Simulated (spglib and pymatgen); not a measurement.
```
CELL_PARAMETERS angstrom
      0.00000     4.41133     7.40525
      4.26217     0.00000     7.40525
      4.26217     4.41133     0.00000
ATOMIC_POSITIONS crystal
  Eu 0.24463 0.75537 0.24463
  Eu 0.75537 0.24463 0.75537
  Eu 0.25000 0.25000 0.25000
  Eu 0.75000 0.75000 0.75000
  Zn 0.33354 0.33354 0.66646
  Zn 0.66646 0.66646 0.33354
  Ge 0.16889 0.16889 0.83111
  Ge 0.83111 0.83111 0.16889
  Ge 0.83037 0.33829 0.16963
  Ge 0.16963 0.66171 0.83037
  Ge 0.33829 0.83037 0.66171
  Ge 0.66171 0.16963 0.33829
```

Q: Give the reciprocal lattice vectors (with 2π) and the volume of the Brillouin zone.

A: rows in 1/Å:
```
-0.7371   0.7122   0.4242
 0.7371  -0.7122   0.4242
 0.7371   0.7122  -0.4242
```

Zone volume 0.8908 Å⁻³.

Q: How many irreducible k-points remain of a Γ-centred 4×4×4 mesh, with time reversal?

A: 18 of 64.

Structure: Materials Project mp-1102838, relaxed with DFT. By spglib and pymatgen, symprec 0.01 Å.
